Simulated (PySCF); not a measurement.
C₅H₆O₂. Atoms are numbered in the order given.

```xyz
13

C     -2.2908     0.0026     0.6685
C     -1.6375     1.0274     0.1180
O     -0.3111     1.0768    -0.2032
C      0.5062     0.1081     0.3297
C      1.9486     0.1261    -0.1159
C      1.7136    -1.0903    -0.6229
O      0.3740    -1.2081    -0.3175
H     -1.8162    -0.9585     0.8778
H     -3.3546     0.1139     0.8873
H     -2.1248     1.9705    -0.1464
H      0.3165    -0.0252     1.4099
H      2.7844     0.8124    -0.0118
H      2.2503    -1.9057    -1.1148
```

Geometry: ωB97X-D3(BJ)/def2-SVP. The structure was generated by enumeration; whether it is a known compound was not checked. Other conformers were not sampled.

Method: CAM-B3LYP/def2-TZVP (PySCF).

Atomic charges (e):

```tsv
atom	Mulliken	IAO
C1	-0.34	-0.40
C2	0.04	0.07
O3	-0.25	-0.33
C4	0.22	0.30
C5	-0.27	-0.28
C6	0.09	0.10
O7	-0.31	-0.42
H8	0.16	0.16
H9	0.13	0.16
H10	0.13	0.16
H11	0.12	0.14
H12	0.15	0.17
H13	0.15	0.17
```

Computed Mayer and Wiberg (Löwdin basis) orders of the bonds:
```
bond    Mayer  Wiberg
------  -----  ------
C1–C2    1.84    2.19
C2–O3    1.06    1.56
O3–C4    1.04    1.51
C4–C5    0.99    1.16
C5–C6    1.88    1.99
C4–O7    0.92    1.25
C6–O7    1.07    1.53
C1–H8    0.96    0.88
C1–H9    0.96    0.88
C2–H10   0.97    0.86
C4–H11   0.96    0.84
C5–H12   0.96    0.88
C6–H13   0.94    0.89
```
